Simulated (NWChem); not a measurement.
Species: C2H7FSi; SMILES CC[SiH2]F

```xyz
11

Si     0.5036    -0.7610     0.1513
F     -0.9405    -1.4541    -0.1605
C      0.4653     1.0122    -0.4359
C     -0.6117     1.8732     0.2208
H      0.7208    -0.8427     1.6261
H      1.5478    -1.5478    -0.5675
H      1.4715     1.4341    -0.2571
H      0.3405     0.9983    -1.5330
H     -1.6168     1.4634     0.0372
H     -0.4761     1.9291     1.3128
H     -0.5991     2.9044    -0.1648
```
Atoms are numbered in this order, from 1.

Results from NWChem. Coordinates come from a PBE0/def2-SVP optimisation. Level: PBE0/def2-SVP with SMD (1 M gas to 1 M solution), gas-phase geometry. Reactions with the solvent are ignored.

### Question
What does the run give for solvent toluene? Quantities: solvation free energy (kcal/mol); cavity-dispersion-structure term (kcal/mol); dipole in solution (D).

### Answer
| Item | Value |
|---|---|
| solvation free energy (kcal/mol) | -2.3 |
| cavity-dispersion-structure term (kcal/mol) | -1.0 |
| dipole in solution (D) | 2.05 |
